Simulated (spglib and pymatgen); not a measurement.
## PIr2 in Fm-3m

Space group Fm-3m (No. 225); a = b = c = 5.5575 Å, α = β = γ = 90.00°

```
atom  site  symmetry       x       y       z
----  ----  --------  ------  ------  ------
P       4a      m-3m  0.0000  0.0000  0.0000
Ir      8c      -43m  0.2500  0.2500  0.2500
```

Task: Generate every atomic position in the conventional cell.

Result: 12 atoms, in fractional coordinates:

| atom | x | y | z |
|---|---|---|---|
| P | 0.0000 | 0.0000 | 0.0000 |
| P | 0.0000 | 0.5000 | 0.5000 |
| P | 0.5000 | 0.0000 | 0.5000 |
| P | 0.5000 | 0.5000 | 0.0000 |
| Ir | 0.2500 | 0.2500 | 0.2500 |
| Ir | 0.2500 | 0.2500 | 0.7500 |
| Ir | 0.2500 | 0.7500 | 0.2500 |
| Ir | 0.2500 | 0.7500 | 0.7500 |
| Ir | 0.7500 | 0.2500 | 0.2500 |
| Ir | 0.7500 | 0.2500 | 0.7500 |
| Ir | 0.7500 | 0.7500 | 0.2500 |
| Ir | 0.7500 | 0.7500 | 0.7500 |

Coordinates from mp-2082 of the Materials Project (computed, not measured). By spglib and pymatgen, symprec 0.01 Å.
